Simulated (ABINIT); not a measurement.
An input for ABINIT 10.8.3 (AlP (F-43m)):

```
acell 3*1.0 Angstrom
rprim 
  -0.000000000000 2.736483713000 2.736483713000
  2.736483713000 -0.000000000000 2.736483713000
  2.736483713000 2.736483713000 -0.000000000000
ntypat 2
znucl 13 15
natom 2
typat 1 2
xred 
  0.000000000000 0.000000000000 0.000000000000
  0.750000000000 0.750000000000 0.750000000000
pp_dirpath "pseudos"
pseudos "Al.upf, P.upf"
ecut 18
ngkpt 4 4 4
nshiftk 1
shiftk 0 0 0
kptopt 1
chksymbreak 0
istwfk *1
occopt 1
irdwfk 1
optdriver 3
nband 174
ecuteps 8.4
inclvkb 2
awtr 1
symchi 1
ppmfrq 30 eV
indata_prefix "in"
outdata_prefix "out"
tmpdata_prefix "tmp"
```

```sh
OMP_NUM_THREADS=1 mpirun -n 8 abinit run.abi > log
```

Q: Estimate wall time and host memory on 8 MPI ranks of Arm Neoverse N1, shared host.

It took 20 s; on shared hardware allow 10 s to 40 s. Peak host memory was 0.92 GiB.

[Paths, hosts, dates, memory and timing lines, banners, echoed tables and standing remarks are left out of the program output.]

[Logs are printed without paths, hosts, clocks, repeated set-up lines and the standing remarks that a program may print on its own settings, such as how far it seeks lower states.]

[Runs of the session that timed out or met a known fault of the program may be left out.]

[Hosts, paths, dates, database ids (printed as entryN), source tags and the programs' standing remarks are cut or masked in the printed files.]

[G0W0 gaps are taken among the corrected bands and points alone; a level outside them can change the order at an edge.]

[Where the unnamed code stands beside ABINIT at settings called matched, ABINIT's density can come from a denser mesh and the files from another edition; pairs whose starting gaps differed by over 0.03 eV were left out, so agreement reads better than it is.]
